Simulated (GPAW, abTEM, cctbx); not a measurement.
# Cd3Cu: the scripts behind a bonding study

Short scripts, each with its output. The cell comes from substitution in a known structure type and wasn't matched to any measured phase.

### 1. Build the all-electron density and subtract free atoms

```text
cell
1.0
     4.253855060    0.000000000    0.000000000
     0.000000000    4.253855060    0.000000000
    -2.126927530   -2.126927530    4.234752255
Cd Cu
3 1
Direct
0.500000000 0.500000000 0.000000000
0.750000000 0.250000000 0.500000000
0.250000000 0.750000000 0.500000000
0.000000000 0.000000000 0.000000000
```

```python
import numpy as np
from ase.io import read
from ase.units import Bohr
from gpaw import GPAW, PW, FermiDirac
from gpaw.calculator import GPAW as OldGPAW
from gpaw.mpi import serial_comm, world
from scipy.special import erfc
from scipy.spatial import cKDTree

atoms = read("cell.vasp")
atoms.calc = GPAW(mode=PW(450), xc="PBE", kpts={"size": (6, 6, 6), "gamma": True},
                 occupations=FermiDirac(0.1), maxiter=120, symmetry={"tolerance": 1e-5}, txt="scf.txt")
atoms.get_potential_energy()
rho = atoms.calc.get_all_electron_density(gridrefinement=2)
moments = atoms.get_magnetic_moments() if atoms.calc.get_number_of_spins() == 2 else np.zeros(len(atoms))
total = atoms.get_magnetic_moment() if moments.any() else 0.0
if world.rank == 0:
    free = OldGPAW(mode=PW(450), xc="PBE", txt=None, communicator=serial_comm)
    neutral = atoms.copy()
    neutral.set_initial_magnetic_moments(None)
    free.initialize(neutral)
    free.set_positions(neutral)
    drho = rho - free.get_all_electron_density(gridrefinement=2)
    # GPAW starts from confined atoms: exchange their smooth part for that of the datasets' free atoms
    h = np.stack(np.meshgrid(*[np.fft.fftfreq(n, 1 / n) for n in drho.shape], indexing="ij"), -1)
    gabs = np.linalg.norm(h @ atoms.cell.reciprocal(), axis=-1)
    tails = np.fft.fftn(free.get_pseudo_density(gridrefinement=2))
    g, form, v0 = np.linspace(0, gabs.max(), 1500), {}, 0
    for e in set(atoms.symbols):
        idx = atoms.symbols.search(e)
        d = free.setups[idx[0]].data
        r, w = d.rgd.r_g * Bohr, d.rgd.r_g**2 * d.rgd.dr_g
        j0 = np.sinc(2 * g[:, None] * r)
        smooth = sum(f * p**2 for f, p in zip(d.f_j, d.phit_jg)) + np.sqrt(4 * np.pi) * d.nct_g
        full = sum(f * p**2 for f, p in zip(d.f_j, d.phi_jg)) + np.sqrt(4 * np.pi) * d.nc_g
        phase = sum(np.exp(-2j * np.pi * h @ s) for s in atoms.get_scaled_positions()[idx])
        tails -= np.interp(gabs, g, j0 @ (smooth * w)) * phase * drho.size / atoms.get_volume()
        form[e] = j0 @ (full * w)
        v0 += 2 * np.pi / 3 * 14.3996 * (full * w * r**2).sum() * len(idx)  # V A^3
    tails *= 0.5 * erfc((gabs - 1.8) / 0.25)  # the tails differ at long wavelengths alone
    drho += np.fft.ifftn(tails).real  # crystal minus superposed spherical free atoms
    np.save("drho.npy", drho)
    dv = atoms.get_volume() / drho.size
    print("grid", drho.shape, " electrons %.3f" % (rho.sum() * dv), " moved by bonding %.3f e" % (abs(drho).sum() * dv / 2))
    pts = np.indices(drho.shape).reshape(3, -1).T / drho.shape @ atoms.cell
    shifts = (np.indices((3, 3, 3)).reshape(3, -1).T - 1) @ atoms.cell
    images = (atoms.positions[None] + shifts[:, None]).reshape(-1, 3)
    dist, idx = cKDTree(images).query(pts, k=4)
    out = drho.ravel()[dist[:, 0] > 0.5]
    print("deformation density beyond 0.5 A of the nuclei: max %.3f, min %.3f e/A^3" % (out.max(), out.min()))
    tie = dist < dist[:, :1] + 1e-4
    q = -np.bincount((idx % len(atoms))[tie], (drho.ravel()[:, None] / tie.sum(1, keepdims=True) * tie)[tie], len(atoms)) * dv
    print("atom        x       y       z   Voronoi charge  moment")
    for a, s, c, m in zip(atoms, atoms.get_scaled_positions(), q, moments):
        print("%-2s%-3d %7.4f %7.4f %7.4f %10.3f %10.2f" % (a.symbol, a.index + 1, *s, c, m))
    np.savez("free.npz", g=g, **form)
    print("mean inner potential of superposed free atoms %.3f V" % (v0 / atoms.get_volume()))
    print("total magnetic moment %.3f muB" % total)
```

```console
$ OMP_NUM_THREADS=1 mpirun -n 4 gpaw python run.py > gpaw.log
```

```text
gpts.py:43: UserWarning: Initial realspace grid (21,21,27) inconsistent with symmetries.
gpts.py:43: UserWarning: Initial realspace grid (21,21,27) inconsistent with symmetries.
gpts.py:43: UserWarning: Initial realspace grid (21,21,27) inconsistent with symmetries.
gpts.py:43: UserWarning: Initial realspace grid (21,21,27) inconsistent with symmetries.
gpts.py:70: UserWarning: Using symmetrized grid: (27,27,27).
gpts.py:70: UserWarning: Using symmetrized grid: (27,27,27).
gpts.py:70: UserWarning: Using symmetrized grid: (27,27,27).
gpts.py:70: UserWarning: Using symmetrized grid: (27,27,27).
grid (54, 54, 54)  electrons 173.000  moved by bonding 0.780 e
deformation density beyond 0.5 A of the nuclei: max 0.031, min -0.116 e/A^3
atom        x       y       z   Voronoi charge  moment
Cd1    0.5000  0.5000  0.0000      0.050       0.00
Cd2    0.7500  0.2500  0.5000      0.046       0.00
Cd3    0.2500  0.7500  0.5000      0.046       0.00
Cu4    0.0000  0.0000  0.0000     -0.141       0.00
mean inner potential of superposed free atoms 20.215 V
total magnetic moment 0.000 muB
```

Time: 16 s on 4 cores of Intel(R) Xeon(R) Platinum 8375C CPU @ 2.90GHz (Ice Lake) (shared host), peak memory 0.84 GiB.

### 2. Fourier-transform the difference

```python
from cctbx import adptbx, crystal, miller, xray
from cctbx.eltbx import tiny_pse
import numpy as np

cs = crystal.symmetry(unit_cell=(4.2539, 4.2539, 8.4695, 90, 90, 90), space_group_symbol='Hall: -I 4 2')  # I4/mmm
atoms = [  # label, site, U (iso, or U11 U22 U33 U12 U13 U23 in A^2), occupancy
    ("Cd1", (0.5, 0.5, 0), 0.0000, 1),
    ("Cd2", (0.5, 0, 0.25), 0.0000, 1),
    ("Cu1", (0, 0, 0), 0.0000, 1),
]
xs = xray.structure(crystal_symmetry=cs)
for label, site, u, occ in atoms:
    u = adptbx.u_cif_as_u_star(cs.unit_cell(), u) if isinstance(u, tuple) else u
    xs.add_scatterer(xray.scatterer(label, site=site, u=u, occupancy=occ))
xs.scattering_type_registry(table="wk1995")
drho = np.load("drho.npy")
T = np.array([[1, 0, 0], [0, 1, 0], [1, 1, 2]])  # conventional axes in terms of the primitive ones
dF = np.fft.ifftn(drho) * 153.25808  # electrons a conventional cell, indexed by primitive hkl
ms = miller.build_set(cs, anomalous_flag=False, d_min=0.9).sort("resolution")
iam = ms.structure_factors_from_scatterers(xs, algorithm="direct").f_calc()
p1 = xs.expand_to_p1()
z = np.array([tiny_pse.table(sc.scattering_type).atomic_number() for sc in p1.scatterers()])
x = np.array(p1.sites_frac())
free = np.load("free.npz")
print("static structure factors of the conventional cell: F in electrons, V (Mott-Bethe) in volts")
print("   h  k  l      d  |F| table  |F| free   |F| DFT   change   |V| free  |V| DFT  change %")
for h, d, table in list(zip(ms.indices(), ms.d_spacings().data(), iam.data()))[:16]:
    df = dF[tuple(np.rint(np.linalg.solve(T, h)).astype(int))]
    phase = np.exp(2j * np.pi * x @ h)
    f = sum(np.interp(1 / d, free["g"], free[sc.scattering_type]) * p for sc, p in zip(p1.scatterers(), phase))
    fz = (z * phase).sum()
    c = 14.3996 * d * d / (np.pi * cs.unit_cell().volume())
    v0, v1 = abs(fz - f) * c, abs(fz - f - df) * c
    print("%4d%3d%3d %7.4f %9.3f %9.3f %9.3f %8.3f %9.3f %8.3f %8s" % (h + (d, abs(table), abs(f), abs(f + df), abs(f + df) - abs(f), v0, v1, "%.1f" % (100 * (v1 / v0 - 1)) if v0 > 0.02 else "-")))
```

```console
$ python run.py
```

```text
static structure factors of the conventional cell: F in electrons, V (Mott-Bethe) in volts
   h  k  l      d  |F| table  |F| free   |F| DFT   change   |V| free  |V| DFT  change %
   0  0  2  4.2348    34.611    34.789    34.652   -0.137     1.722    1.795      4.3
   1  0  1  3.8014    33.992    34.176    34.068   -0.108     1.652    1.699      2.8
   1  1  0  3.0080    32.358    32.552    32.561    0.009     1.474    1.472     -0.2
   1  1  2  2.4523   278.984   278.402   277.542   -0.860    12.158   12.312      1.3
   1  0  3  2.3523    30.215    30.425    30.562    0.137     1.253    1.231     -1.8
   2  0  0  2.1269   265.673   264.995   264.275   -0.720    10.960   11.057      0.9
   0  0  4  2.1174   265.225   264.545   263.862   -0.683    10.921   11.013      0.8
   2  0  2  1.9007    28.096    28.304    28.497    0.192     1.048    1.027     -2.0
   2  1  1  1.8562    27.854    28.058    28.261    0.203     1.024    1.003     -2.0
   1  1  4  1.7314    27.140    27.330    27.543    0.213     0.957    0.938     -2.0
   2  1  3  1.5776    26.193    26.352    26.559    0.207     0.867    0.852     -1.8
   1  0  5  1.5737    26.168    26.326    26.514    0.188     0.865    0.851     -1.6
   2  2  0  1.5040   226.972   226.554   226.730    0.176     8.080    8.068     -0.1
   2  0  4  1.5006   226.695   226.281   226.462    0.181     8.062    8.050     -0.2
   2  2  2  1.4173    25.125    25.247    25.410    0.163     0.766    0.756     -1.3
   0  0  6  1.4116    25.086    25.206    25.359    0.153     0.762    0.753     -1.2
```

Time: 0.25 s on 1 core of Intel(R) Xeon(R) Platinum 8375C CPU @ 2.90GHz (Ice Lake) (shared host), peak memory 0.08 GiB.

### 3. Propagate a plane wave with and without the bonding term

```python
import abtem
import numpy as np
from ase.build import make_supercell
from ase.io import read

abtem.config.set({"dask.lazy": False, "fft": "fftw", "diagnostics.progress_bar": False})
M = [[1, -1, 0], [-1, -1, -2], [1, 1, 0]]  # rows: x, y and beam direction in the primitive cell's axes
unit = make_supercell(read("cell.vasp"), M)
unit.set_cell(list(unit.cell.lengths()) + [90, 90, 90], scale_atoms=True)
unit.positions[:, 2] += 0.7520  # keeps atomic planes off the slice boundaries
unit.wrap()
slab = unit * (2, 2, 96)
print(slab.get_chemical_formula(), "| box %.2f x %.2f x %.2f A" % tuple(slab.cell.lengths()))

# change of the potential by bonding, from the DFT deformation density (Poisson's equation term by term)
drho = np.load("drho.npy")
prim = read("cell.vasp")
h = np.stack(np.meshgrid(*[np.fft.fftfreq(n, 1 / n) for n in drho.shape], indexing="ij"), -1).reshape(-1, 3).astype(int)
g2 = ((h @ prim.cell.reciprocal()) ** 2).sum(1)
keep = (g2 > 0) & (g2 < 2.5**2)
shape = (172, 242, 36)
vg = np.zeros(shape, complex)
hm = h[keep] @ np.array(M).T
move = np.exp(-2j * np.pi * hm[:, 2] * (0.7520 / unit.cell[2, 2] - 0.5 / shape[2]))  # the same shift, sampled at mid-points
vg[tuple(hm.T % np.array(shape)[:, None])] = -14.3996 / np.pi * (np.fft.fftn(drho).ravel() / drho.size)[keep] / g2[keep] * move
dV = np.fft.ifftn(vg).real * vg.size
dV = dV.reshape(172, 242, 4, 9).mean(3) * unit.cell[2, 2] / 4  # V A, projected in each slice
dV = np.tile(dV.transpose(2, 0, 1), (96, 2, 2))


def build(atoms):
    p = abtem.Potential(atoms, gpts=(344, 484), slice_thickness=[slab.cell[2, 2] / 384] * 384,
                        parametrization="lobato", projection="infinite", exit_planes=32).build()
    p.array[:] += BONDING * dV
    return p


sigmas = {'Cd': 0.075, 'Cu': 0.082}  # r.m.s. displacement along each axis, A
u = np.array([sigmas[s] for s in slab.symbols])[:, None]
rng = np.random.default_rng(843)


def potentials():
    for _ in range(3):  # frozen phonons, one configuration at a time
        atoms = slab.copy()
        atoms.positions += u * rng.standard_normal((len(atoms), 3))
        atoms.wrap()
        yield build(atoms)


for label, BONDING in (("IAM", 0.0), ("DFT", 1.0)):
    print("=====", label)
    rng = np.random.default_rng(843)  # the same displacements for both
    potential = build(slab)
    print("grid", potential.gpts, "slices", potential.num_slices)
    thickness = potential.exit_thicknesses
    wave = abtem.PlaneWave(energy=200000)
    dp = np.mean([wave.multislice(p).diffraction_patterns(max_angle="valid").array for p in potentials()], axis=0)
    hkl = [(0, 0, 0), (0, 0, 2), (1, -1, 0), (1, -1, 2), (2, -2, 0), (2, -2, 2), (3, -3, 0)]
    nx, ny = dp.shape[-2:]
    print("intensity of each beam, fraction of the incident wave")
    print("  t (A)" + "".join("%9s" % " ".join(map(str, h)) for h in hkl) + "  diffuse    total")
    grid = np.zeros((nx, ny), bool)
    grid[nx // 2 % 2::2, ny // 2 % 2::2] = True
    for t, a in list(zip(thickness, dp))[1:]:
        idx = [np.rint(np.array(M) @ np.linalg.solve([[1, 0, 0], [0, 1, 0], [1, 1, 2]], h)).astype(int) for h in hkl]
        print("%7.1f" % t + "".join("%9.5f" % a[nx // 2 + i[0] * 2, ny // 2 + i[1] * 2] for i in idx) + "%9.4f%9.4f" % (a[~grid].sum(), a.sum()))
```

```console
$ python run.py
```

```text
Cd4608Cu1536 | box 12.03 x 16.94 x 577.52 A
===== IAM
grid (344, 484) slices 384
intensity of each beam, fraction of the incident wave
  t (A)    0 0 0    0 0 2   1 -1 0   1 -1 2   2 -2 0   2 -2 2   3 -3 0  diffuse    total
   48.1  0.75027  0.00303  0.00231  0.00715  0.00537  0.00087  0.00030   0.0737   0.9947
   96.3  0.71118  0.00183  0.00048  0.00800  0.00445  0.00151  0.00054   0.1055   0.9918
  144.4  0.64015  0.01243  0.00459  0.00333  0.00646  0.00041  0.00069   0.1447   0.9879
  192.5  0.55043  0.02024  0.00748  0.00205  0.00850  0.00108  0.00045   0.1811   0.9839
  240.6  0.50922  0.02837  0.00836  0.00061  0.00479  0.00138  0.00090   0.2146   0.9798
  288.8  0.44643  0.04092  0.01106  0.00008  0.00179  0.00150  0.00097   0.2465   0.9756
  336.9  0.39813  0.04796  0.01087  0.00066  0.00107  0.00205  0.00065   0.2734   0.9717
  385.0  0.35415  0.05449  0.00839  0.00117  0.00276  0.00161  0.00131   0.2997   0.9674
  433.1  0.30486  0.06198  0.00538  0.00146  0.00398  0.00203  0.00075   0.3281   0.9630
  481.3  0.26699  0.06392  0.00268  0.00123  0.00337  0.00206  0.00136   0.3555   0.9583
  529.4  0.23939  0.06613  0.00088  0.00054  0.00341  0.00234  0.00113   0.3822   0.9533
  577.5  0.22197  0.06697  0.00039  0.00019  0.00294  0.00174  0.00092   0.4035   0.9486
===== DFT
grid (344, 484) slices 384
intensity of each beam, fraction of the incident wave
  t (A)    0 0 0    0 0 2   1 -1 0   1 -1 2   2 -2 0   2 -2 2   3 -3 0  diffuse    total
   48.1  0.74972  0.00325  0.00229  0.00695  0.00549  0.00087  0.00030   0.0738   0.9947
   96.3  0.70263  0.00227  0.00049  0.00840  0.00477  0.00157  0.00058   0.1063   0.9917
  144.4  0.62715  0.01396  0.00464  0.00363  0.00676  0.00050  0.00077   0.1470   0.9877
  192.5  0.53142  0.02325  0.00774  0.00209  0.00873  0.00123  0.00051   0.1855   0.9835
  240.6  0.48651  0.03237  0.00866  0.00074  0.00480  0.00155  0.00101   0.2202   0.9793
  288.8  0.42295  0.04639  0.01137  0.00003  0.00166  0.00168  0.00107   0.2529   0.9750
  336.9  0.37195  0.05430  0.01112  0.00057  0.00100  0.00229  0.00074   0.2805   0.9709
  385.0  0.32563  0.06101  0.00839  0.00120  0.00273  0.00191  0.00150   0.3076   0.9665
  433.1  0.27418  0.06887  0.00519  0.00157  0.00401  0.00246  0.00089   0.3371   0.9620
  481.3  0.23512  0.07064  0.00237  0.00134  0.00343  0.00241  0.00155   0.3654   0.9572
  529.4  0.20777  0.07267  0.00062  0.00061  0.00334  0.00263  0.00125   0.3929   0.9520
  577.5  0.19189  0.07310  0.00030  0.00023  0.00268  0.00198  0.00102   0.4146   0.9472
```

Time: 91 s.

### 4. Rock the beam across one reflection

```python
import abtem
import numpy as np
from ase.build import make_supercell
from ase.io import read

abtem.config.set({"dask.lazy": False, "fft": "fftw", "diagnostics.progress_bar": False})
M = [[1, -1, 0], [-1, -1, -2], [1, 1, 0]]  # rows: x, y and beam direction in the primitive cell's axes
unit = make_supercell(read("cell.vasp"), M)
unit.set_cell(list(unit.cell.lengths()) + [90, 90, 90], scale_atoms=True)
unit.positions[:, 2] += 0.7520  # keeps atomic planes off the slice boundaries
unit.wrap()
slab = unit * (1, 1, 152)
print(slab.get_chemical_formula(), "| box %.2f x %.2f x %.2f A" % tuple(slab.cell.lengths()))

# change of the potential by bonding, from the DFT deformation density (Poisson's equation term by term)
drho = np.load("drho.npy")
prim = read("cell.vasp")
h = np.stack(np.meshgrid(*[np.fft.fftfreq(n, 1 / n) for n in drho.shape], indexing="ij"), -1).reshape(-1, 3).astype(int)
g2 = ((h @ prim.cell.reciprocal()) ** 2).sum(1)
keep = (g2 > 0) & (g2 < 2.5**2)
shape = (134, 189, 36)
vg = np.zeros(shape, complex)
hm = h[keep] @ np.array(M).T
move = np.exp(-2j * np.pi * hm[:, 2] * (0.7520 / unit.cell[2, 2] - 0.5 / shape[2]))  # the same shift, sampled at mid-points
vg[tuple(hm.T % np.array(shape)[:, None])] = -14.3996 / np.pi * (np.fft.fftn(drho).ravel() / drho.size)[keep] / g2[keep] * move
dV = np.fft.ifftn(vg).real * vg.size
dV = dV.reshape(134, 189, 4, 9).mean(3) * unit.cell[2, 2] / 4  # V A, projected in each slice
dV = np.tile(dV.transpose(2, 0, 1), (152, 1, 1))


def build(atoms):
    p = abtem.Potential(atoms, gpts=(134, 189), slice_thickness=[slab.cell[2, 2] / 608] * 608,
                        parametrization="lobato", projection="infinite", exit_planes=152).build()
    p.array[:] += BONDING * dV
    return p


def potentials():
    yield build(slab)  # atoms at rest


for label, BONDING in (("IAM", 0.0), ("DFT", 1.0)):
    print("=====", label)
    potential = build(slab)
    print("grid", potential.gpts, "slices", potential.num_slices)
    thickness = potential.exit_thicknesses
    h = np.array(M) @ np.linalg.solve(np.array([[1, 0, 0], [0, 1, 0], [1, 1, 2]]), [1, -1, 2])
    ix, iy = round(h[0]) * 1, round(h[1]) * 1
    gxy = h[:2] / unit.cell.lengths()[:2]
    along = gxy / np.hypot(*gxy)
    across = np.array([-along[1], along[0]])
    bragg = 500 * abtem.PlaneWave(energy=200000).wavelength * np.hypot(*gxy)
    print("Bragg angle %.3f mrad; beam tilted 46 mrad off the zone axis across the row" % bragg)
    print("dark-field intensity of 1 -1 2 against tilt along the row, in Bragg angles")
    print("  t (A)" + "".join("%8.2f" % s for s in [0.2, 0.4, 0.6, 0.8, 1.0, 1.2, 1.4, 1.6, 1.8, 2.0, 2.2, 2.4, 2.6]))
    rows = []
    row = [(n * ix, n * iy) for n in range(-8, 9)]
    for s in [0.2, 0.4, 0.6, 0.8, 1.0, 1.2, 1.4, 1.6, 1.8, 2.0, 2.2, 2.4, 2.6]:
        tilt = -s * bragg * along + 46 * across
        dp = abtem.PlaneWave(energy=200000, tilt=tuple(tilt)).multislice(potential).diffraction_patterns(max_angle="valid").array
        rows.append(dp[:, dp.shape[1] // 2 + ix, dp.shape[2] // 2 + iy])
        if s == 1.0:
            cx, cy = dp.shape[1] // 2, dp.shape[2] // 2
            share = sum(dp[:, cx + i, cy + j] for i, j in row if abs(i) < cx and abs(j) < cy) / dp.sum(axis=(1, 2))
            total = dp.sum(axis=(1, 2))
    for t, a in list(zip(thickness, np.array(rows).T))[1:]:
        print("%7.1f" % t + "".join("%8.4f" % v for v in a))
    print("at the Bragg tilt, share in the row:", share[1:].round(3).tolist(), "total:", total[1:].round(3).tolist())
```

```console
$ python run.py
```

```text
Cd1824Cu608 | box 6.02 x 8.47 x 914.41 A
===== IAM
grid (134, 189) slices 608
Bragg angle 5.113 mrad; beam tilted 46 mrad off the zone axis across the row
dark-field intensity of 1 -1 2 against tilt along the row, in Bragg angles
  t (A)    0.20    0.40    0.60    0.80    1.00    1.20    1.40    1.60    1.80    2.00    2.20    2.40    2.60
  228.6  0.1536  0.3500  0.4181  0.2663  0.1754  0.2034  0.2669  0.2329  0.1334  0.0692  0.0356  0.0470  0.1151
  457.2  0.2541  0.4829  0.1343  0.2342  0.4763  0.2124  0.2380  0.4563  0.2945  0.0616  0.1086  0.0272  0.0179
  685.8  0.1442  0.0490  0.1559  0.4859  0.3235  0.1043  0.2357  0.2488  0.2587  0.0148  0.2237  0.0031  0.1320
  914.4  0.0337  0.2188  0.2912  0.2750  0.1817  0.0193  0.0979  0.0713  0.2833  0.0699  0.2530  0.0013  0.0413
at the Bragg tilt, share in the row: [0.6669999957084656, 0.6460000276565552, 0.5479999780654907, 0.5540000200271606] total: [0.9760000109672546, 0.9610000252723694, 0.9380000233650208, 0.9279999732971191]
===== DFT
grid (134, 189) slices 608
Bragg angle 5.113 mrad; beam tilted 46 mrad off the zone axis across the row
dark-field intensity of 1 -1 2 against tilt along the row, in Bragg angles
  t (A)    0.20    0.40    0.60    0.80    1.00    1.20    1.40    1.60    1.80    2.00    2.20    2.40    2.60
  228.6  0.1451  0.3388  0.4076  0.2576  0.1673  0.1935  0.2546  0.2208  0.1249  0.0646  0.0345  0.0498  0.1217
  457.2  0.2504  0.4901  0.1445  0.2218  0.4621  0.2064  0.2389  0.4504  0.2747  0.0625  0.1090  0.0307  0.0187
  685.8  0.1580  0.0634  0.1339  0.4814  0.3274  0.1064  0.2407  0.2711  0.2462  0.0147  0.2267  0.0021  0.1418
  914.4  0.0324  0.1881  0.3011  0.2812  0.2074  0.0214  0.1116  0.0783  0.2823  0.0567  0.2607  0.0010  0.0438
at the Bragg tilt, share in the row: [0.6679999828338623, 0.6449999809265137, 0.5429999828338623, 0.5519999861717224] total: [0.9760000109672546, 0.9610000252723694, 0.9390000104904175, 0.9290000200271606]
```

Time: 76 s.

[Outputs are excerpts: Python notices, other lines and further rows are left out; steps that failed or that the build refused (PBEsol, TPSS) are not shown.]

[Logs are printed without paths, hosts, clocks, repeated set-up lines and the standing remarks that a program may print on its own settings, such as how far it seeks lower states.]
